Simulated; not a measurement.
Input for the program: SC-NEVPT2 on SA-CASSCF(2,3)/cc-pV(T+d)Z on AlF (SMILES [F][Al]), 2S+1 = 3, a spin state set in the input, which need not be the lowest. Files ending in .json are basis or fitting sets from the Basis Set Exchange.

Input for the program:
```yaml
crystal:
  periodic: [false, false, false]
  atoms:
    - {symbol: F, position_ang: [-0.00000000, -0.00000000, -0.98777029]}
    - {symbol: Al, position_ang: [0.00000000, 0.00000000, 0.68384097]}
basis:
  gaussian:
    orbitals: cc-pV_T+d_Z.json
magnetization: {spin_polarized: false, initial_magnetization: 2}
correlation: {method: sc_nevpt2, electrons: outside_noble_gas, active_space: {window: {electrons: 2, orbitals: 3}, states: [{multiplicity: 1, weights: [1]}, {multiplicity: 3, weights: [1]}]}}
output: {orbitals: {seedname: ./end}}
```

Output:

```
WARN dft: RAYON_NUM_THREADS=2 ignored (pool sized by the plan → 2); use --threads N
Functional definition: HF
integrals: 0.02 GiB planned
811 factors; integrals over basis functions are off by at most 1.9e-7 eV
mean field: 0.16 GiB planned
mean field evaluation 1: about -9287.2467 eV, gradient 2.9e1 eV
mean field evaluation 2: about -9287.2923 eV, gradient 2.9e1 eV
mean field evaluation 4: about -9289.5067 eV, gradient 1.7e0 eV
mean field evaluation 8: about -9289.5601 eV, gradient 1.3e-1 eV
mean field evaluation 16: about -9288.7623 eV, gradient 6.0e0 eV
mean field evaluation 32: about -9289.4584 eV, gradient 2.3e0 eV
mean field -9289.56083351 eV, -341.3850639411 hartree, gradient 4.8e-6 eV, S^2 2.000000; 2 other end points of the search recorded, 0 dependent functions left out
reference -9289.56083351 eV, -341.3850639411 hartree; 12, 10 occupied and 57, 59 virtual orbitals, 811 factors
configuration interaction: 0.15 GiB planned
configuration interaction: 0.00 GiB planned
state -9292.67459511 eV, -341.4994925693 hartree
state -9292.67459511 eV, -341.4994925693 hartree; corrected -9300.54201401 eV, -341.7886148811 hartree
configuration interaction: 0.00 GiB planned
state -9289.50669022 eV, -341.3830742120 hartree
state -9289.50669022 eV, -341.3830742120 hartree; corrected -9297.28579394 eV, -341.6689510008 hartree
Total energy: -9298.91390398 eV, -341.7287829409 hartree
```

The run converged. The last total energy is the mean of the averaged states.

Cost: about 1.5 core-seconds (a rough figure).
